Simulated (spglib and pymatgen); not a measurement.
A powder of Sm₂Ti₂O₇ is cubic.

Simulated powder pattern, Mo Kα, λ = 0.71073 Å (kinematic, ideal powder, no thermal factors, no anomalous dispersion; the 18 strongest lines at most, above 1 %, up to 2θ = 45°):

| 2θ (°) | I/Imax (%) |
|---|---|
| 6.89 | 25 |
| 13.22 | 15 |
| 13.81 | 100 |
| 15.96 | 30 |
| 17.40 | 22 |
| 20.78 | 11 |
| 22.64 | 53 |
| 23.69 | 9.9 |
| 26.61 | 48 |
| 27.82 | 11 |
| 28.70 | 5.1 |
| 30.92 | 5.2 |
| 32.23 | 8.1 |
| 35.22 | 20 |
| 36.16 | 16 |
| 36.86 | 4.9 |
| 39.75 | 14 |
| 42.28 | 14 |

Question: Index the lines and give the lattice centring and cell parameters.

Answer: Centring F, a = b = c = 10.241 Å, α = β = γ = 90.00°. Lines: 6.89° (111), 13.22° (311), 13.81° (222), 15.96° (400), 17.40° (331), 20.78° (511)+(333), 22.64° (440), 23.69° (531), 26.61° (622), 27.82° (444), 28.70° (711)+(551), 30.92° (553)+(731), 32.23° (800), 35.22° (662), 36.16° (840), 36.86° (753)+(911), 39.75° (844), 42.28° (10 2 2)+(666). The structure behind the pattern has space group Fd-3m, origin choice 1 (No. 227); the lines alone need not fix it.

The structure is the DFT-relaxed one (GGA, GGA+U or r2SCAN) of Materials Project entry mp-3335. (spglib and pymatgen; tolerance 0.01 Å.)
